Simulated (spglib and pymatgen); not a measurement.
**Ho₅Ga₃ structure problem**

A powder of Ho$_{5}$Ga$_{3}$ is hexagonal.

Simulated powder pattern, Cu Kα, λ = 1.54184 Å (kinematic, ideal powder, no thermal factors, no anomalous dispersion; the 18 strongest lines at most, above 1 %, up to 2θ = 90°):

```
2θ (°)  I/Imax (%)
------  ----------
24.12           16
24.98           19
27.40           13
30.00           32
32.09           38
34.68          100
35.00           94
36.53           51
51.25           26
52.84           10
53.50           28
56.14           17
56.54           13
57.21           12
57.41           24
66.52          9.4
69.22           16
69.99          9.3
```

Index the lines and give the lattice centring and cell parameters.

Centring P, a = 8.521 Å, b = 8.521 Å, c = 6.510 Å, α = 90.00°, β = 90.00°, γ = 120.00°. Lines: 24.12° (2 0 -2 0), 24.98° (1 1 -2 1), 27.40° (0002), 30.00° (1 0 -1 2), 32.09° (2 1 -3 0), 34.68° (1 1 -2 2), 35.00° (2 1 -3 1), 36.53° (3 0 -3 0), 51.25° (2 2 -4 2), 52.84° (3 1 -4 2), 53.50° (2 1 -3 3), 56.14° (3 2 -5 1), 56.54° (0004), 57.21° (4 1 -5 0), 57.41° (4 0 -4 2), 66.52° (2 1 -3 4), 69.22° (3 0 -3 4), 69.99° (5 0 -5 2). The structure behind the pattern has space group P6₃/mcm (No. 193); the lines alone need not fix it.

Structure: Materials Project mp-570816, relaxed with DFT. Analysis: spglib and pymatgen, 0.01 Å.
